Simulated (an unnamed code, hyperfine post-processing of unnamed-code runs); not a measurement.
# Li2FePCO7: working out a paramagnetic 13C shift

A spin-polarised calculation (DFT, PBEsol+U, plane-wave PAW, default files (PAW set soft_2), collinear spin, scalar-relativistic; the unnamed code) with all Fe moments parallel (S = 2.5 each) puts a spin density ρ↑ − ρ↓ of -0.01574 e/Å³, counted along the moments, at one C nucleus (1 Fe through links of 90 to 95° (2)). Take g = 2, spin-only moments and Θ = 0 K (a pure Curie law); γ/2π of 13C is 10.7084 MHz/T.

**Task.** Find the contact field, the hyperfine constant and the contact shift at 320 K and 290 K, supposing that the crystal is a paramagnet with these local moments at both.

1. A spin density ρ_s carries a moment density μB ρ_s, and the contact field is B_c = (2μ₀/3) μB ρ_s. For 1 e/Å³ that is 7.769 T, so B_c = -0.1223 T.

2. With H = A S·I summed over the ions, A = γB_c/(2πS) = 10.7084 × −0.1223 / 2.5 = -0.524 MHz.

3. In a field B0 the paramagnet reaches only a fraction of saturation, M/M_sat = g μB (S + 1) B0 / [3 k_B (T − Θ)]. At 320 K this is 4.8979e-03 per tesla, or 5.73 % at 11.7 T.

4. The shift is that fraction of B_c over B0, so B0 drops out: δ = -0.1223 × 4.8979e-03 × 10⁶ = -599 ppm at 320 K.

5. At 290 K it scales by (320 − Θ)/(290 − Θ) = 1.103, to -661 ppm.

6. The sign says that the spin at the nucleus is opposite to the Fe moments, as where spin polarisation outweighs delocalisation. Over this level and the 2 others of the session's ladder with the same moment and an open gap (any hybrids aside), the field runs from -0.162 to -0.122 T. Spin flips in this cell gave a rough Θ of -38 K, not relied on, which would scale the first shift by 0.89. Orbital and pseudocontact parts are not included.

Wall times in the study that this comes from, which may hold more runs than are used here (unnamed code, Li2FePCO7, 24 atoms), all on 4 threads of Intel Xeon Platinum 8375C at 2.90GHz (Ice Lake), shared host:

| run | level | k-mesh | cutoff | runs | wall time |
| --- | --- | --- | --- | --- | --- |
| relaxation of atoms and fields at the nuclei | PBEsol+U, spin-polarised | 4×3×3 | 420 eV | 1 | 1.8 min |
| SCF and fields at the nuclei | PBEsol+U, spin-polarised | 5×4×3 | 420 eV | 4 | 50 to 68 s each |
| SCF and fields at the nuclei | LDA+U, spin-polarised | 5×4×3 | 420 eV | 1 | 52 s |
| SCF and fields at the nuclei (altered settings) | PBEsol+U, spin-polarised | 5×4×3 | 350 eV | 1 | 4.4 min |

[Hosts, paths, dates, database ids (printed as entryN), source tags and the programs' standing remarks are cut or masked in the printed files.]
